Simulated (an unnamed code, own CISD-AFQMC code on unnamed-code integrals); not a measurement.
HFSi, SMILES `F[SiH]` (lower singlet) (charge 0, multiplicity 1). This singlet lies 1.66 eV below the relaxed triplet at the level composite: frozen-core CCSD(T) with HF/cc-pV5Z and the correlation energy extrapolated as X^-3 from cc-pVQZ and cc-pV5Z, plus phaseless AFQMC minus CCSD(T) in cc-pVTZ // PBE0-D3(BJ)/def2-TZVP (unnamed code).

Cartesian coordinates (Å):
SMILES: [SiH]F
```xyz
3

F      1.2060    -0.2945     0.0000
Si    -0.0645     0.6981     0.0000
H     -1.1415    -0.4036     0.0000
```
Charge 0, spin multiplicity 1.

Frozen-core energies in cc-pVDZ from the unnamed code at a geometry from PBE0-D3(BJ)/def2-TZVP; the HF reference has <S^2> = 0.00 (restricted, and unstable towards unrestricted orbitals) and the T1 diagnostic is 0.016.

| level | energy (Ha) | difference from CCSDTQ (mHa) |
|---|---|---|
| HF | -388.94755 | 297.09 |
| MP2 | -389.21693 | 27.71 |
| CCSD | -389.23803 | 6.61 |
| CCSD(T) | -389.24350 | 1.14 |
| CCSDT | -389.24407 | 0.57 |
| CCSDT(Q) | -389.24469 | -0.05 |
| phaseless AFQMC, CISD trial (own CISD-AFQMC code on the unnamed code integrals; ±0.30 mHa) | -389.24429 | 0.35 |
| CCSDTQ | -389.24464 | 0.00 |
